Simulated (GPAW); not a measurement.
GPAW run on InP (F-43m, 2 atoms in the cell): self-consistent single point.

Level of theory: PBEsol, GPAW PAW datasets PBEsol (made by gpaw-setup) (plane waves; GPAW 25.7.0).

```
InP
1.0
    0.00000     2.93500     2.93500
    2.93500     0.00000     2.93500
    2.93500     2.93500     0.00000
In P
1 1
Cartesian
  0.00000   0.00000   0.00000
  1.46750   1.46750   1.46750
```

Reference input (self-consistent single point, DFT PBE, plane waves, GPAW PAW datasets PBE (gpaw-data 1.0.1)): mode = pw; ecut = 600 eV; xc = PBE; kpts = 7 7 7; mesh shift (steps) = 0 0 0; occupations.name = fermi-dirac; occupations.width = 0.02 eV; nbands = -4; convergence.density = 1e-05 e/electron; convergence.energy = 1e-05 eV/electron; convergence.bands = -2; symmetry.symmorphic = false. This run's input differs from it in these lines:

```diff
@@ -13,3 +13,3 @@
 calc = GPAW(mode=PW(600),
-            xc='PBE',
+            xc='PBEsol',
             kpts=(7, 7, 7),
```

Its files differ too (potentials: GPAW PAW datasets PBEsol (made by gpaw-setup)).

Log, with long lists cut:

```
     iter     time        total  log10-change:
                         energy   eigst   dens
iter:   1 --:--:--    -9.719424   +0.69
iter:   2 --:--:--    -9.658285   -0.53  -1.13
iter:   3 --:--:--    -9.389212   -1.16  -1.16
iter:   4 --:--:--    -9.385858   -2.49  -1.55
iter:   5 --:--:--    -9.391636   -2.42  -1.56
iter:   6 --:--:--    -9.379215   -2.95  -2.09
iter:   7 --:--:--    -9.379739   -4.38  -2.65
iter:   8 --:--:--    -9.378796   -3.62  -2.57
iter:   9 --:--:--    -9.378807   -5.07  -3.26
iter:  10 --:--:--    -9.378662c  -4.71  -3.36
iter:  11 --:--:--    -9.378658c  -6.07  -3.58
iter:  12 --:--:--    -9.378659c  -7.21  -4.16
iter:  13 --:--:--    -9.378658c  -7.90c -4.24
iter:  14 --:--:--    -9.378658c  -7.37  -4.28
iter:  15 --:--:--    -9.378658c  -8.67c -4.56
iter:  16 --:--:--    -9.378658c  -8.64c -4.74
iter:  17 --:--:--    -9.378658c  -9.11c -4.76
iter:  18 --:--:--    -9.378658c  -8.49c -4.85
iter:  19 --:--:--    -9.378658c  -9.07c -4.96
iter:  20 --:--:--    -9.378658c  -9.96c -4.98
iter:  21 --:--:--    -9.378658c  -8.43c -4.97
iter:  22 --:--:--    -9.378658c -10.03c -5.94c
Converged after 22 iterations.

Dipole moment: (-2.768784, -2.768784, -2.768784) |e|*Ang

Energy contributions relative to reference atoms: (reference = -169189.500966)

Kinetic:        +19.789265
Potential:      -18.319748
External:        +0.000000
XC:             -10.971555
Entropy (-ST):   -0.000000
Local:           +0.123381
SIC:             +0.000000
--------------------------
Free energy:     -9.378658
Extrapolated:    -9.378658

Showing only first 2 kpts
 Kpt  Band  Eigenvalues  Occupancy
  0     7      4.77159    2.00000
  0     8      4.77159    2.00000
  0     9      5.35758    0.00000
  0    10      8.75716    0.00000

  1     7      4.11751    2.00000
  1     8      4.11751    2.00000
  1     9      7.09008    0.00000
  1    10      7.96049    0.00000

Fermi level: 5.07561

Gap: 0.586 eV
Transition (v -> c):
  (s=0, k=0, n=8, [0.00, 0.00, 0.00]) -> (s=0, k=0, n=9, [0.00, 0.00, 0.00])
No difference between direct/indirect transitions
Energy (eV): -9.378658

Forces in eV/Ang:
  0 In    0.00000   -0.00000    0.00000
  1 P    -0.00000   -0.00000   -0.00000

Stress tensor:
    -0.000251     0.000000     0.000000
     0.000000    -0.000251     0.000000
     0.000000     0.000000    -0.000251
Stress (GPa, Voigt): [-0.0403 -0.0403 -0.0403  0.      0.      0.    ]
```

The run converged in 22 iterations. GPAW prints stress with tension positive. Against the reference run the pressure goes from 2.71 to 0.04 GPa and the gap on the mesh goes from 0.685 to 0.586 eV.

The starting cell has typed, rounded lattice constants, without a prior relaxation at this level.
